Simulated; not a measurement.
GeSe in R3m

Space group R3m, hexagonal axes (No. 160); a = b = 3.9243 Å, c = 10.4711 Å, α = β = 90.00°, γ = 120.00°

```tsv
atom	site	symmetry	x	y	z
Ge	3a	3m	0.0000	0.0000	0.7694
Se	3a	3m	0.0000	0.0000	0.2306
```

### Question
Generate every atomic position in the conventional cell.

### Answer
6 atoms, in fractional coordinates:

```
atom       x       y       z
----  ------  ------  ------
Ge    0.0000  0.0000  0.7694
Ge    0.3333  0.6667  0.4361
Ge    0.6667  0.3333  0.1027
Se    0.0000  0.0000  0.2306
Se    0.3333  0.6667  0.8973
Se    0.6667  0.3333  0.5639
```

The structure was relaxed: HSE06, not spin-polarised, no dispersion term. This is a model phase: the elements were set into a structure type, and it need not exist. Worked out with spglib and pymatgen to 0.01 Å.
